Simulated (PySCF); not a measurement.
Gas-phase reaction: 2 C3H6 (propylene) + 3 C4H2 = 6 C3H3 (propargyl)

Method: PySCF energies plus ideal-gas RRHO corrections (1 bar). 'Table' is the NASA 1993 thermochemical table (part measured, part estimated). After a fit of one offset per element over all species, the range-separated, M06-2X, PBE0/def2-QZVP and CCSD(T)/def2-TZVPP enthalpies, where run, lie to one side of the table for C4H2 (+23 kJ/mol): a fault of the table's entry, another state or a shared error of the levels is possible; this was not checked at source. † marks an energy on the PBE0/def2-TZVP geometry and frequencies; other levels use their own. Open shells (unrestricted): C3H3 (propargyl) (multiplicity 2); the rest are closed-shell singlets. The table's entry may be an old estimate for C4H2, C3H3 (propargyl) (not checked at source).

PBE0/def2-TZVP gives ΔH°(298 K) = 587.7 kJ.

What does M06-2X/def2-TZVP† give, and where does the table lie?

M06-2X/def2-TZVP†: 681.9 kJ. Table: 686.6 kJ.
